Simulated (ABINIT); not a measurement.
# Several settings converged on TlBr (P4mm, 2 atoms in the cell)

```xyz
2
Lattice="4.0020 0.0000 0.0000 0.0000 4.0020 0.0000 0.0000 0.0000 4.0020" Properties=species:S:1:pos:R:3 pbc="T T T"
Tl     0.0000     0.0000     0.0500
Br     2.0010     2.0010     2.0010
```

Base method: PBEsol, norm-conserving pseudopotentials (PseudoDojo nc-sr-04 PBEsol standard) (plane waves; ABINIT).

Base settings: pseudos = [Tl.upf, Br.upf]; ecut = 31 Ha; occopt = 3; tsmear = 0.01 eV; ngkpt = 3 3 3; nshiftk = 1; shiftk = 0 0 0; potentials = PseudoDojo nc-sr-04 PBEsol standard; nband = 15; kptopt = 1.

The count of work is k-points × plane waves × bands × iterations; it is no time. 

**Shifted k-point meshes**

In this ladder: shiftk = 0.5 0.5 0.5.

Only quantities that move along the ladder and can be compared are tabulated.

```tsv
ngkpt	free energy less the last step's (meV/atom)	pressure (GPa)	largest difference of a force vector from the last step's (eV/Å)	count of work / last
2 2 2	-81.34	-2.22	0.016	0.0055
4 4 4	-2.63	-1.54	0.001	0.033
6 6 6	-0.15	-1.52	0.000	0.092
8 8 8	-0.02	-1.52	0.000	0.20
10 10 10	0.00	-1.52	0.000	0.38
12 12 12	0.00	-1.52	0.000	0.64
13 13 13	0.00	-1.52	0.000	1.0
```

Coarsest ngkpt that holds the pressure within 0.2 GPa of the last step, with all finer ones: 4 4 4, at 0.033 of the last step's count of work; the step before is off by 0.70 GPa.

Coarsest ngkpt that holds the forces within 0.005 eV/Å of the last step, with all finer ones: 4 4 4, at 0.033 of the last step's count of work; the step before is off by 0.016 eV/Å.

Coarsest ngkpt that holds the free energy within 2 meV/atom of the last step, with all finer ones: 6 6 6, at 0.092 of the last step's count of work; the step before is off by 2.6 meV/atom.

**The SCF threshold**

In this ladder: tolvrs = default.

The mesh stays at the base's, so the ladder's end is converged at best in this setting alone.

Only quantities that move along the ladder and can be compared are tabulated; the gap is left out on so coarse a mesh.

| toldfe | pressure (GPa) | count of work / last |
|---|---|---|
| 0.0037 Ha | -1.60 | 0.18 |
| 0.00037 Ha | -1.53 | 0.23 |
| 3.7e-05 Ha | -1.53 | 0.23 |
| 3.7e-06 Ha | -1.65 | 0.27 |
| 3.7e-07 Ha | -1.65 | 0.32 |
| 3.7e-09 Ha | -1.64 | 0.41 |
| 3.7e-12 Ha | -1.64 | 0.55 |
| 3.7e-14 Ha | -1.64 | 1.0 |

Coarsest toldfe that holds the pressure within 0.1 GPa of the last step, with all finer ones: 3.7e-06 Ha, at 0.27 of the last step's count of work; the step before is off by 0.12 GPa.

On the base run: the starting cell has typed, rounded lattice constants, without a prior relaxation at this level. Its lattice was rescaled by up to half a per cent. One atom was moved a little off its site on purpose.
